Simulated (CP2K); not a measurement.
Two runs for the N K edge of 2-isocyanooxazole. Run A: CP2K XAS_TDP, all-electron GAPW, PBEh(45%), aug-cc-pVDZ, TDA, no relativity. Run B differs in one setting.

First lines with a strength over 0.0015. A:

```tsv
atom	energy (eV)	states	strength, one atom
N2 (bonded to 2 C)	396.84	1	0.0231
	397.05	1	0.0354
	399.89	1	0.0250
	401.75	1	0.0036
	401.76	1	0.0021
N4 (bonded to 2 C)	395.36	1	0.0468
	398.77	1	0.0057
	399.62	1	0.0023
	400.52	1	0.0030
	400.75	1	0.0022
```

B:

```tsv
atom	energy (eV)	states	strength, one atom
N2 (bonded to 2 C)	402.00	1	0.0228
	402.21	1	0.0350
	405.06	1	0.0247
	406.91	1	0.0036
	406.92	1	0.0020
N4 (bonded to 2 C)	400.34	1	0.0462
	403.75	1	0.0056
	404.59	1	0.0023
	405.50	1	0.0029
	405.73	1	0.0022
```

Question: Which was it: GW2X switched on, the basis, scalar relativity switched on, the functional?

GW2X switched on. GW2X shifts an atom's lines together and keeps their spacings. Against PBEh(45%) in aug-cc-pVDZ, the leading lines move by +5.16 eV (N2, to 402.00) and +4.98 eV (N4, to 400.34).

Measured cost of this study's runs, whether or not they are used above (CP2K, core-level spectrum, PBEh(45%), all-electron, C4H2N2O, 9 atoms, basis aug-cc-pVDZ): 2 runs, 30 to 92 s each, on 2 threads of Arm Neoverse V1, shared host.

[Banner, clock and machine lines of the logs are left out without a mark of their own.]

[Logs are printed without paths, hosts, clocks, repeated set-up lines and the standing remarks that a program may print on its own settings, such as how far it seeks lower states.]

[Hosts, paths, dates, database ids (printed as entryN), source tags and the programs' standing remarks are cut or masked in the printed files.]
